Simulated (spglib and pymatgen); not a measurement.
**RbMgH$_{3}$ in P6₃/mmc**

```cif
data_H18Mg6Rb6
_chemical_formula_sum 'Rb6 Mg6 H18'
_space_group_name_H-M_alt 'P63/mmc'
_space_group_IT_number 194
_space_group_name_Hall '-P 6c 2c'
_cell_length_a 5.88670
_cell_length_b 5.88670
_cell_length_c 14.28386
_cell_angle_alpha 90.000
_cell_angle_beta 90.000
_cell_angle_gamma 120.000
loop_
_atom_site_label
_atom_site_type_symbol
_atom_site_symmetry_multiplicity
_atom_site_Wyckoff_symbol
_atom_site_fract_x
_atom_site_fract_y
_atom_site_fract_z
_atom_site_occupancy
Rb1 Rb 2 b 0.00000 0.00000 0.25000 1
Rb2 Rb 4 f 0.33333 0.66667 0.09549 1
Mg1 Mg 4 f 0.66667 0.33333 0.15414 1
Mg2 Mg 2 a 0.00000 0.00000 0.00000 1
H1 H 6 h 0.52391 0.04782 0.25000 1
H2 H 12 k 0.33221 0.16611 0.07985 1
```

### Question
How many optical modes are there at Γ, of which symmetry, and which show in IR and Raman spectra?

### Answer
Point group 6/mmm, 30 atoms in the primitive cell, 90 modes. Γ = 5A1g + 2A2g + 6B1g + B2g + 6E1g + 8E2g + A1u + 7A2u + 2B1u + 6B2u + 9E1u + 7E2u. Acoustic: A2u + E1u. IR active: 6A2u + 8E1u. Raman active: 5A1g + 6E1g + 8E2g. Silent: 2A2g + 6B1g + B2g + A1u + 2B1u + 6B2u + 7E2u. (Labels as in phonopy's character tables, standard setting.)

### Question
Which tensor components does the point group allow?

### Answer
| Item | Value |
|---|---|
| Point group | 6/mmm |
| Centre of inversion | yes |
| Chiral (Sohncke) group | no |
| Spontaneous polarisation | forbidden |
| Dielectric tensor | 2 independent; non-zero ε11, ε22, ε33 |
| Piezoelectric tensor | all zero |
| Elastic tensor | 5 independent; non-zero C11, C12, C13, C22, C23, C33, C44, C55, C66 |

(Cartesian frame: a along x, b in the xy plane; Voigt indices.)

The structure is the DFT-relaxed one (GGA, GGA+U or r2SCAN) of Materials Project entry mp-23738. By spglib and pymatgen, symprec 0.01 Å.
